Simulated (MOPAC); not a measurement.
MOPAC input (PM3):

```
PM3 1SCF GEO-OK AUX(PRECISION=9) THREADS=1
C2H2Cl2

C    -1.73210000 1   -0.03807900 1    0.20717400 1
C    -0.41943800 1   -0.00922100 1    0.05016800 1
Cl    0.55798300 1   -1.43856200 1    0.04393500 1
Cl    0.46903200 1    1.46114000 1   -0.16677500 1
H    -2.30348900 1    0.87811500 1    0.20466800 1
H    -2.24654600 1   -0.97814600 1    0.33955500 1
```

Output:

```
 *******************************************************************************
 **                                                                           **
 **                              MOPAC v23.2.5                                **
 **                                                                           **
 *******************************************************************************
 ** MOPAC's Digital Object Identifier: https://doi.org/10.5281/zenodo.6511958 **
 **                                                                           **
 ** Please cite the open-source release paper for use of this MOPAC version:  **
 ** J. E. Moussa and J. J. P. Stewart (2026)                                  **
 ** MOPAC: An open-source semiempirical molecular orbital program             **
 ** J. Open Source Softw., 11(119), 8025, https://doi.org/10.21105/joss.08025 **
 *******************************************************************************

                              PM3 CALCULATION RESULTS

 *******************************************************************************
 *  PM3        - The PM3 Hamiltonian to be used
 *  GEO-OK     - OVERRIDE INTERATOMIC DISTANCE AND OTHER SAFETY CHECKS
 *  1SCF       - DO 1 SCF AND THEN STOP
 *  AUX        - OUTPUT AUXILIARY INFORMATION
 *******************************************************************************
PM3 1SCF GEO-OK AUX(PRECISION=9) THREADS=1
 C2H2Cl2

   ATOM   CHEMICAL          X               Y               Z
  NUMBER   SYMBOL      (ANGSTROMS)     (ANGSTROMS)     (ANGSTROMS)

     1       C         -1.73210000  *  -0.03807900  *   0.20717400  *
     2       C         -0.41943800  *  -0.00922100  *   0.05016800  *
     3      Cl          0.55798300  *  -1.43856200  *   0.04393500  *
     4      Cl          0.46903200  *   1.46114000  *  -0.16677500  *
     5       H         -2.30348900  *   0.87811500  *   0.20466800  *
     6       H         -2.24654600  *  -0.97814600  *   0.33955500  *

          CARTESIAN COORDINATES

    NO.       ATOM           X           Y           Z

     1         C         -1.7321     -0.0381      0.2072
     2         C         -0.4194     -0.0092      0.0502
     3        Cl          0.5580     -1.4386      0.0439
     4        Cl          0.4690      1.4611     -0.1668
     5         H         -2.3035      0.8781      0.2047
     6         H         -2.2465     -0.9781      0.3396

  H: (PM3): J. J. P. STEWART, J. COMP. CHEM. 10, 209 (1989).
  C: (PM3): J. J. P. STEWART, J. COMP. CHEM. 10, 209 (1989).
 Cl: (PM3): J. J. P. STEWART, J. COMP. CHEM. 10, 209 (1989).

           Empirical Formula: C2 H2 Cl2  =     6 atoms

      MOLECULAR POINT GROUP   :   C2v

      RHF CALCULATION, NO. OF DOUBLY OCCUPIED LEVELS = 12

 -------------------------------------------------------------------------------
 PM3 1SCF GEO-OK AUX(PRECISION=9) THREADS=1
 C2H2Cl2

     1SCF WAS SPECIFIED, SO BFGS WAS NOT USED
     SCF FIELD WAS ACHIEVED

                              PM3 CALCULATION
                                                       MOPAC v23.2.5 Linux

          FINAL HEAT OF FORMATION =          4.49718 KCAL/MOL =      18.81622 KJ/MOL

          COSMO AREA              =        111.56 SQUARE ANGSTROMS
          COSMO VOLUME            =         97.82 CUBIC ANGSTROMS

          IONIZATION POTENTIAL    =          9.890679 EV
          HOMO LUMO ENERGIES (EV) =         -9.891  0.345
          NO. OF FILLED LEVELS    =         12
          MOLECULAR WEIGHT        =         96.9438         POINT GROUP:  C2v

          MOLECULAR DIMENSIONS (Angstroms)

            Atom       Atom       Distance
            H     6   Cl     4     3.68522
            H     5   Cl     3     3.63651
            C     1    C     2     0.00000

          SCF CALCULATIONS        =          1

   ATOM   CHEMICAL          X               Y               Z
  NUMBER   SYMBOL      (ANGSTROMS)     (ANGSTROMS)     (ANGSTROMS)

     1       C         -1.73210000  *  -0.03807900  *   0.20717400  *
     2       C         -0.41943800  *  -0.00922100  *   0.05016800  *
     3      Cl          0.55798300  *  -1.43856200  *   0.04393500  *
     4      Cl          0.46903200  *   1.46114000  *  -0.16677500  *
     5       H         -2.30348900  *   0.87811500  *   0.20466800  *
     6       H         -2.24654600  *  -0.97814600  *   0.33955500  *

                             CARTESIAN COORDINATES

   1    C       -1.732100000    -0.038079000     0.207174000
   2    C       -0.419438000    -0.009221000     0.050168000
   3   Cl        0.557983000    -1.438562000     0.043935000
   4   Cl        0.469032000     1.461140000    -0.166775000
   5    H       -2.303489000     0.878115000     0.204668000
   6    H       -2.246546000    -0.978146000     0.339555000

           Empirical Formula: C2 H2 Cl2  =     6 atoms

      MOLECULAR POINT GROUP   :   C2v

                  EIGENVALUES
 -56.43659 -53.67687 -31.28586 -19.86142 -16.61186 -15.87881 -13.07743 -12.90351
 -10.95863 -10.82353 -10.59460  -9.89068   0.34456   0.44526   1.53098   3.29243
   4.49842   4.63432

              NET ATOMIC CHARGES AND DIPOLE CONTRIBUTIONS

  ATOM NO.   TYPE          CHARGE      No. of ELECS.   s-Pop       p-Pop
    1          C          -0.145921        4.1459     1.18004     2.96588
    2          C          -0.211959        4.2120     1.27284     2.93911
    3         Cl           0.073238        6.9268     1.98028     4.94648
    4         Cl           0.073238        6.9268     1.98028     4.94648
    5          H           0.105702        0.8943     0.89430
    6          H           0.105702        0.8943     0.89430
 DIPOLE           X         Y         Z       TOTAL
 POINT-CHG.    -0.308    -0.007     0.037     0.310
 HYBRID        -0.600    -0.013     0.072     0.604
 SUM           -0.907    -0.020     0.109     0.914

          ATOMIC ORBITAL ELECTRON POPULATIONS

     Atom    s        px        py        pz
    1  C   1.18004   0.94394   1.03041   0.99153
    2  C   1.27284   0.96387   0.89915   1.07610
    3 Cl   1.98028   1.67316   1.30824   1.96508
    4 Cl   1.98028   1.72798   1.26896   1.94955
    5  H   0.89430
    6  H   0.89430

 **********************
 *                    *
 * JOB ENDED NORMALLY *
 *                    *
 **********************

 == MOPAC DONE ==
```

The geometry given is a B3LYP-D3(BJ)/def2-TZVP minimum.
